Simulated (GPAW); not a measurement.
**Identify the compound from its spectrum**

Method: GPAW, PBE, RPA, without spin-orbit coupling, line width 0.1 eV (Lorentzian); metals get a typed carrier damping. The response is along the first axis of the cell.

```csv
E (eV),Im ε
0.00,0.00
0.50,0.02
1.00,0.04
1.50,0.07
2.00,0.12
2.50,0.19
3.00,0.34
3.50,1.03
4.00,5.10
4.50,10.51
5.00,19.94
5.50,22.97
6.00,9.76
6.50,10.68
7.00,6.29
7.50,3.83
8.00,4.35
8.50,3.28
9.00,2.19
9.50,2.31
10.00,1.93
```

Q: To which candidate does it belong?
A. BaTe (Fm-3m)
B. BeTe (F-43m)
C. AgCl (Fm-3m)

A: B. BeTe (F-43m): ε∞ = 7.02 along the first axis, strongest peak along the first axis at 5.48 eV. The others: BaTe (Fm-3m), ε∞ = 5.98 along the first axis, strongest peak along the first axis at 5.34 eV; AgCl (Fm-3m), ε∞ = 4.91 along the first axis, strongest peak along the first axis at 4.67 eV.

Wall times in the study that this comes from, which may hold more runs than are used here (GPAW, PBE, 2 atoms), on shared hosts:

| run | formula | k-mesh | cutoff | local-field cutoff | hardware | wall time |
| --- | --- | --- | --- | --- | --- | --- |
| SCF | BeTe | 7×7×7 | 400 eV | – | 1 thread of Arm Neoverse V2 | 2.9 s |
| states at fixed density | BeTe | 16×16×16 | 400 eV | – | 1 thread of Arm Neoverse V2 | 56 s |
| dielectric function | BeTe | 16×16×16 | 400 eV | 50 eV | 1 thread of Arm Neoverse V2 | 6.2 s |
| states and momentum matrix elements | BeTe | 10×10×10 | 400 eV | – | 1 thread of Arm Neoverse V2 | 77 s |
| states at fixed density | BeTe | 8×8×8 | 400 eV | – | 1 thread of Arm Neoverse V2 | 12 s |
| SCF | BaTe | 6×6×6 | 500 eV | – | 1 thread of Intel Xeon 6975P-C (Granite Rapids) | 4.8 s |
| states at fixed density | BaTe | 8×8×8 | 500 eV | – | 1 thread of Intel Xeon 6975P-C (Granite Rapids) | 50 s |
| dielectric function | BaTe | 8×8×8 | 500 eV | 50 eV | 1 thread of Intel Xeon 6975P-C (Granite Rapids) | 8.7 s |
| SCF | AgCl | 7×7×7 | 500 eV | – | 1 thread of Arm Neoverse V2 | 5.1 s |
| states at fixed density | AgCl | 12×12×12 | 500 eV | – | 1 thread of Arm Neoverse V2 | 42 s |
| dielectric function | AgCl | 12×12×12 | 500 eV | 50 eV | 1 thread of Arm Neoverse V2 | 7.1 s |

Each time is that of one step. Some steps read the files of earlier runs, which need not all be listed here.

[Logs are printed without paths, hosts, clocks, repeated set-up lines and the standing remarks that a program may print on its own settings, such as how far it seeks lower states.]
